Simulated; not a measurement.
This concerns the energy of one form of SnPbO3 over another. The value is E(A) − E(B), in meV per atom.

A: SnPbO3 (R3c), 10 atoms in the cell; this is a structure built by hand that this text hasn't matched to a measured one, k-point mesh 8×8×8 on the run's own vectors.
```
CELL_PARAMETERS angstrom
     -2.92788     5.07123     0.00000
     -5.85576     0.00000     0.00000
     -2.92788     1.69041     4.77643
ATOMIC_POSITIONS crystal
  Pb 0.72037 0.72037 0.83888
  Pb 0.22037 0.22037 0.33888
  Sn 0.98651 0.98651 0.04047
  Sn 0.48651 0.48651 0.54047
  O  0.26274 0.79640 0.25717
  O  0.68368 0.26274 0.25717
  O  0.79640 0.68368 0.25717
  O  0.18368 0.29640 0.75717
  O  0.76274 0.18368 0.75717
  O  0.29640 0.76274 0.75717
```

B: SnPbO3 (P4mm), 5 atoms in the cell; this is a structure built by hand that this text hasn't matched to a measured one, k-point mesh 8×8×8 on the run's own vectors.
```xyz
5
Lattice="4.1271 0.0000 0.0000 0.0000 4.1271 0.0000 0.0000 0.0000 4.1881" Properties=species:S:1:pos:R:3 pbc="T T T"
Sn     2.0635     2.0635     1.8257
Pb     0.0000     0.0000     0.0024
O      2.0635     2.0635     3.8505
O      2.0635     0.0000     1.5708
O      0.0000     2.0635     1.5708
```

All numbers come from an electronic-structure code, plane waves with PAW, the program's default PAW set, cutoff 420 eV. The structures are at rest with PBE; other levels are single points on them. Neutral cells; Fermi-Dirac smearing of at most 0.05 eV in the solids, energies taken to zero width. The lattices are those relaxed with PBE, so at other levels the solids can be strained. The PAW files were made for PBE and serve at the other functionals too. Space groups of crystals are read within 0.01 Å. No zero-point or thermal terms. Cells are local rest points, mostly with their start's symmetry. The runs are scalar-relativistic, without spin-orbit coupling.

Task: Predict the value from PBEsol.

Result: -21 meV/atom for A less B, so SnPbO3 (R3c) (A) lies lower.
